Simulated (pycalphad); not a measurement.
Computed with pycalphad from the COST 507 light-alloy database (1999), at 1 atm. These are 1990s assessments: newer ones move some temperatures and phases. Kinetics are ignored, which matters at the lower temperatures.

Molar enthalpy of Mg-11.5Al-5.07Cu (at.%) in equilibrium (SER reference):

```
T (K)  H (kJ/mol)                    phases
-----  ----------  ------------------------
1050        28.10                    liquid
1000        26.41                    liquid
950         24.72                    liquid
900         23.04                    liquid
875         22.22                    liquid
850         21.42                    liquid
800         17.94              liquid + hcp
750         10.54  hcp + LAVES_C36 + liquid
725          9.22           hcp + LAVES_C36
700          8.35  hcp + LAVES_C36 + QPHASE
650          6.47  hcp + QPHASE + LAVES_C36
600          4.77  hcp + QPHASE + LAVES_C36
550          3.19  hcp + QPHASE + LAVES_C36
500          1.70  hcp + QPHASE + LAVES_C36
450          0.29  hcp + QPHASE + LAVES_C36
400         -1.07  hcp + QPHASE + LAVES_C36
350         -2.38  hcp + QPHASE + LAVES_C36
```

Cooling from 850 K to 725 K, across the freezing range, releases 12.2 kJ/mol, or 458 J/g. The slope is 32 J/(mol K) in the liquid and 35 J/(mol K) just below the solidus, where it includes any heat of precipitation. Liquidus 826 K, solidus 740 K. Changes were sought between steps of 25 K, so a narrower field can be missed.

Database names, with the compositions (at.%) that they take in these runs: LAVES_C36: Al 36 Mg 33 Cu 30; QPHASE: Al 44 Mg 37 Cu 19.
